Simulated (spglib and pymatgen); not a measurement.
## PrGdAl4 structure problem

Space group F-43m (No. 216); a = b = c = 7.975 Å, α = β = γ = 90.00°

```json
[
 {"atom": "Pr", "site": "4a", "symmetry": "-43m", "x": "0.0000", "y": "0.0000", "z": "0.0000"},
 {"atom": "Gd", "site": "4d", "symmetry": "-43m", "x": "0.7500", "y": "0.7500", "z": "0.7500"},
 {"atom": "Al", "site": "16e", "symmetry": ".3m", "x": "0.3751", "y": "0.3751", "z": "0.3751"}
]
```

Problem. Which lines does a powder of this crystal give with Co Kα radiation (λ = 1.79026 Å)?

Solution. Simulated powder pattern, Co Kα, λ = 1.79026 Å (kinematic, ideal powder, no thermal factors, no anomalous dispersion; the 30 strongest lines at most, above 1 %, up to 2θ = 90°):

```tsv
2θ (°)	d (Å)	I/Imax (%)	hkl
22.42	4.604	60	(111)
37.02	2.820	99	(220)
43.71	2.405	100	(311)
45.76	2.302	5.0	(222)
53.35	1.994	7.3	(400)
58.58	1.830	15	(331)
66.71	1.628	37	(422)
71.35	1.535	32	(511)+(333)
78.83	1.410	22	(440)
83.21	1.348	12	(531)
```

Structure: Materials Project mp-1220015, relaxed with DFT. Worked out with spglib and pymatgen to 0.01 Å.
